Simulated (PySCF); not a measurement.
Gas-phase reaction: Al2F6 + 6 H2 → Al2H6 + 6 HF

Energies from PySCF, thermal terms from the rigid-rotor harmonic-oscillator model, ideal gas at 1 bar. S°(298 K) at PBE0/def2-TZVP differs from the NASA 1993 table for Al2F6 (+7 J/mol/K); whether the harmonic model or the table's entry is off was not settled. † marks an energy on the PBE0/def2-TZVP geometry and frequencies; other levels use their own. MP2 and CCSD(T) freeze the core. 6-31G* has spherical d functions here. All species are closed-shell singlets. B3LYP is the form with VWN-RPA correlation. Al2H6: computed as isolated molecules; such fragments, hydroxides, amides, oligomers or adducts are transient or little studied in the gas. MP2 isn't extrapolated to the basis-set limit; its ΔH°(298 K) is 1163.4 kJ in def2-SVP and 1110.1 kJ in def2-TZVPP. CCSD(T) isn't extrapolated to the basis-set limit. The harmonic model lacks anharmonicity and excited electronic states, which grow with temperature; levels with a mode under 35 cm⁻¹ are left out. Soft modes under 120 cm⁻¹ make the harmonic entropy rough for Al2F6.

| level | ΔE electronic, kJ | ΔH°(298 K), kJ | ΔS°(298 K), J/K | ΔG°(600 K), kJ |
|---|---|---|---|---|
| B3LYP/6-31G* | 1338 | 1375 | 146 | 1293 |
| B3LYP/def2-TZVP† | 1064 | 1110 | 141 | 1032 |
| CCSD(T)/def2-SVP† | 1073 | 1119 | 141 | 1041 |
| HF/def2-TZVP† | 1050 | 1096 | 141 | 1018 |
| M06-2X/def2-TZVP† | 1118 | 1164 | 141 | 1086 |
| MP2/def2-TZVPP† | 1064 | 1110 | 141 | 1032 |
| PBE/def2-TZVP† | 1002 | 1048 | 141 | 970 |
| PBE0/def2-TZVP | 996 | 1043 | 141 | 964 |
| LDA/def2-TZVP† | 1002 | 1048 | 141 | 970 |
| ωB97X-V/def2-TZVP† | 1054 | 1100 | 141 | 1022 |
ΔH° is lowest at PBE0/def2-TZVP and highest at B3LYP/6-31G*. No reference value is set beside these.
